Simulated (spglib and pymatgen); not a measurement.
This cell was written in a non-standard basis with a shifted origin.

```yaml
crystal:
  lattice:
    - [-8.15401, 1.75334, -2.37737]
    - [6.03039, -0.06052, 6.23256]
    - [-4.41812, 3.99136, -4.18633]
  atoms:
    - { symbol: Dy, position: [0.70698, 0.91372, 0.35128] }
    - { symbol: Dy, position: [0.70698, 0.91372, 0.85128] }
    - { symbol: Tl, position: [0.37365, 0.24705, 0.26794] }
    - { symbol: Tl, position: [0.04031, 0.58039, 0.43461] }
    - { symbol: Zn, position: [0.04031, 0.58039, 0.93461] }
    - { symbol: Zn, position: [0.37365, 0.24705, 0.76794] }
```

### Question
Find the space group, the conventional cell and the occupied Wyckoff positions.

### Answer
Hexagonal, point group 6/mmm, Pearson symbol hP6; the primitive cell holds 6 atoms. Sites, in one of the equivalent choices of origin:

Space group P6₃/mmc (No. 194); a = b = 4.716 Å, c = 7.278 Å, α = β = 90.00°, γ = 120.00°

```csv
atom,site,symmetry,x,y,z
Dy,2a,-3m.,0.0000,0.0000,0.0000
Zn,2c,-6m2,0.3333,0.6667,0.2500
Tl,2d,-6m2,0.6667,0.3333,0.2500
```

The structure is the DFT-relaxed one (GGA, GGA+U or r2SCAN) of Materials Project entry mp-1018680. Worked out with spglib and pymatgen to 0.01 Å.
